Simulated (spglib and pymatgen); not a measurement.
Space group Pm-3m (No. 221); a = b = c = 3.980 Å, α = β = γ = 90.00°

```csv
atom,site,symmetry,x,y,z
Sc,1a,m-3m,0.0000,0.0000,0.0000
Pd,3c,4/mm.m,0.0000,0.5000,0.5000
```

Question: Which lines does a powder of this crystal give with neutron radiation (λ = 1.5401 Å)?

Answer: Simulated powder pattern, neutron, λ = 1.5401 Å (kinematic, ideal powder, no thermal factors, coherent scattering alone; the 30 strongest lines at most, above 1 %, up to 2θ = 90°):

| 2θ (°) | d (Å) | I/Imax (%) | hkl |
|---|---|---|---|
| 22.31 | 3.980 | 9.7 | (100) |
| 31.76 | 2.814 | 9.9 | (110) |
| 39.16 | 2.298 | 99 | (111) |
| 45.54 | 1.990 | 57 | (200) |
| 51.27 | 1.780 | 8.5 | (210) |
| 56.58 | 1.625 | 7.2 | (211) |
| 66.36 | 1.407 | 63 | (220) |
| 70.97 | 1.327 | 6.5 | (221)+(300) |
| 75.45 | 1.258 | 4.8 | (310) |
| 79.85 | 1.200 | 100 | (311) |
| 84.18 | 1.149 | 32 | (222) |
| 88.48 | 1.104 | 4.1 | (320) |

The structure is the DFT-relaxed one (GGA, GGA+U or r2SCAN) of Materials Project entry mp-2677. (spglib and pymatgen; tolerance 0.01 Å.)
